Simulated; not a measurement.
# Optical response of KScS2, part 2 of 2

Wanted: where KScS2 starts to absorb, how strongly, and its refractive index.

DFT, PBE, plane-wave PAW, default files, scalar-relativistic, independent-particle optical response without local fields.

So far. Step 2 (Ground state and bands): There is a gap, 1.74 eV on the path, so no carriers' term is needed. The cell is left with a pressure of 1.2 GPa and forces up to 0.03 eV/Å, as it stands unrelaxed at this level.

## Step 3: Spectrum (continued)

Refractive index n and extinction k against photon energy:

| photon energy (eV) | n, E ∥ x or y | k, E ∥ x or y | n, E ∥ z | k, E ∥ z |
| --- | --- | --- | --- | --- |
| 0 | 2.60 | 0 | 2.38 | 0 |
| 1 | 2.66 | 0 | 2.42 | 0 |
| 2 | 2.98 | 0 | 2.59 | 0 |
| 3 | 3.23 | 1.93 | 2.90 | 0.666 |
| 4 | 2.60 | 0.612 | 2.57 | 0.649 |
| 5 | 2.11 | 1.76 | 2.30 | 1.69 |
| 6 | 1.73 | 1.54 | 1.80 | 1.12 |
| 7 | 1.41 | 0.919 | 1.94 | 1.45 |
| 8 | 1.38 | 1.38 | 1.48 | 1.74 |
| 9 | 1.50 | 1.10 | 1.26 | 1.39 |
| 10 | 1.17 | 1.33 | 1.15 | 1.36 |
| 11 | 1.08 | 1.05 | 1.04 | 1.04 |
| 12 | 0.987 | 1.02 | 0.949 | 1.02 |
| 13 | 0.797 | 1.03 | 0.848 | 0.981 |
| 14 | 0.562 | 0.793 | 0.426 | 0.793 |

Values under 1 per cm are given as 1. Table of absorption coefficient by photon energy:

```csv
photon energy (eV),E ∥ x or y (1/cm),E ∥ z (1/cm)
0.000,1,1
0.500,1,1
1.000,1,1
1.500,1,1
2.000,1,1
2.500,52812,1808
3.000,5.9e5,2.0e5
3.500,3.7e5,2.5e5
4.000,2.5e5,2.6e5
4.500,6.8e5,4.3e5
5.000,8.9e5,8.6e5
5.500,9.5e5,7.2e5
6.000,9.3e5,6.8e5
6.500,8.8e5,7.4e5
7.000,6.5e5,1.0e6
7.500,9.6e5,1.1e6
8.000,1.1e6,1.4e6
8.500,9.6e5,1.3e6
9.000,1.0e6,1.3e6
9.500,1.2e6,1.3e6
10.000,1.3e6,1.4e6
10.500,1.2e6,1.2e6
11.000,1.2e6,1.2e6
11.500,1.3e6,1.3e6
12.000,1.2e6,1.2e6
12.500,1.4e6,1.6e6
13.000,1.4e6,1.3e6
13.500,1.3e6,1.5e6
14.000,1.1e6,1.1e6
```

The reflectivity at normal incidence has structure finer than the step of the table below, so its rows give means over 0.5 eV, whole bins alone (the curve runs from 0 to 14 eV). Peaks (eV: height): E ∥ x or y 2.90: 40.8, 4.65: 36.5, 5.80: 35.6, 6.30: 38.3, 7.70: 28.0, 10.05: 28.1, 13.25: 28.7; E ∥ z 4.80: 36.5, 5.75: 31.0, 7.00: 27.9, 7.90: 36.7, 10.30: 30.1, 12.50: 36.5, 13.65: 41.3.

The reflectivity at normal incidence by photon energy; means over each step:

```
photon energy (eV)  E ∥ x or y (%)  E ∥ z (%)
               0.5            19.9       16.9
               1.0            20.7       17.3
               1.5            22.1       18.2
               2.0            24.9       19.7
               2.5            33.1       23.8
               3.0            39.6       26.4
               3.5            22.9       23.1
               4.0            22.7       22.4
               4.5            33.8       30.6
               5.0            33.1       32.9
               5.5            32.2       27.4
               6.0            33.3       23.3
               6.5            29.3       22.7
               7.0            16.5       25.8
               7.5            23.0       28.8
               8.0            27.1       35.4
               8.5            20.4       30.7
               9.0            19.6       27.0
               9.5            23.9       26.8
              10.0            26.7       27.7
              10.5            23.3       25.8
              11.0            20.0       21.7
              11.5            22.5       25.0
              12.0            20.7       23.5
              12.5            25.6       30.8
              13.0            26.3       25.9
              13.5            27.3       38.7
```

Optical constants at common wavelengths, from n + ik = √ε:

```csv
wavelength (nm),n xy,k xy,R (%) xy,1/α xy,n z,k z,R (%) z,1/α z
1550,2.64,0.000,20.3,over 1 mm,2.41,0.000,17.1,over 1 mm
1064,2.69,0.000,21.0,over 1 mm,2.44,0.000,17.5,over 1 mm
800,2.78,0.000,22.2,over 1 mm,2.49,0.000,18.2,over 1 mm
532,3.33,0.006,28.9,7.4 µm,2.73,0.000,21.5,386 µm
405,3.00,1.985,39.8,16 nm,2.88,0.675,25.7,48 nm
248,2.11,1.764,34.0,11 nm,2.30,1.690,33.1,12 nm
193,1.09,1.547,35.4,9.9 nm,2.04,1.084,21.7,14 nm
```

Rows near the edge hang on the gap, which this functional as a rule makes too small, and phonon-assisted absorption is left out.

Through 1 µm of it, D65 light comes out yellow (x = 0.462, y = 0.508; 52 % transmitted). A larger true gap would move the edge to shorter wavelengths and change the colour.

At 1064 nm the birefringence n(z) − n(x) is -0.252: the crystal is uniaxial negative at this level.

The f-sum over the summed bands holds 23.4 of the cell's 32 electrons outside the frozen cores, 16 of which lie in bands more than 12 eV below the Fermi level, whose transitions come at higher energies. Up to 14 eV the strength has a mean oscillator energy of 5.9 eV, well above the main peak, so higher transitions carry much of it.

## Step 4: Outcome

```yaml
gap_on_the_path: 1.74 eV
least_direct_gap_on_the_path: 2.47 eV
electronic_dielectric_constant_eps_infinity_mean_over_x_y_and_z_by_symmetry_where_fewer_were_run_independent_particles: 6.39
absorption_onset_first_axis_alpha_over_1e4_cm_minus1_or_the_direct_gap_if_that_lies_higher: 2.47 eV
main_peak_of_im_epsilon_first_axis: 2.93 eV
photocurrent_from_vertical_transitions_in_a_film_500_nm_thick_on_a_perfect_mirror_two_passes_am1p5g_no_front_reflection_all_carriers_collected: 6.61 mA/cm²
```

In words: At this level (PBE, independent particles) KScS2 has a mean ε∞ = 6.39 and n = 2.64 at 1550 nm (E ∥ x); absorption sets in near 2.5 eV, and Im ε peaks at 2.9 eV (E ∥ x). The gap is indirect (1.74 eV), so absorption without phonons can begin only at the direct gap of 2.47 eV. Lines 0.1 eV wide carry a tail of absorption under the direct gap, past the threshold already at 2.41 eV. Absorption passes 10⁴ cm⁻¹ from the direct gap on, 2.47 eV, inside the visible range. Distinct maxima of Im ε, read by a parabola through the highest points, lie at 2.93 eV (13), 4.60 eV (10), 5.45 eV (7.1) and 6.13 eV (6.0) for E ∥ x or y. The f-sum over the summed bands holds 23.4 of the cell's 32 electrons outside the frozen cores, 16 of which lie in bands more than 12 eV below the Fermi level, whose transitions come at higher energies. Up to 14 eV the strength has a mean oscillator energy of 5.9 eV, well above the main peak, so higher transitions carry much of it. Through 1 µm of it, D65 light comes out yellow (x = 0.462, y = 0.508; 52 % transmitted). A larger true gap would move the edge to shorter wavelengths and change the colour. At 1064 nm the birefringence n(z) − n(x) is -0.252: the crystal is uniaxial negative at this level. Excitons and phonon-assisted transitions are missing, and so are local fields; PBE gaps are as a rule too small, which pulls the onset down and ε∞ up. In the base run ε includes the program's bounded estimate of what the bands above those summed add.

Measured cost of this study's runs, whether or not they are used above (PBE, KScS2, 4 atoms, k-mesh 7×7×7, cutoff 420 eV), all on 4 threads of Intel Xeon at 2.50GHz (Skylake/Cascade Lake), shared host:

| run | dense mesh | wall time |
| --- | --- | --- |
| SCF and bands | – | 4.4 s |
| SCF and optical response | 8×8×8 | 74 s |

[Logs are printed without paths, hosts, clocks, repeated set-up lines and the standing remarks that a program may print on its own settings, such as how far it seeks lower states.]

[Hosts, paths, dates, database ids (printed as entryN), source tags and the programs' standing remarks are cut or masked in the printed files.]
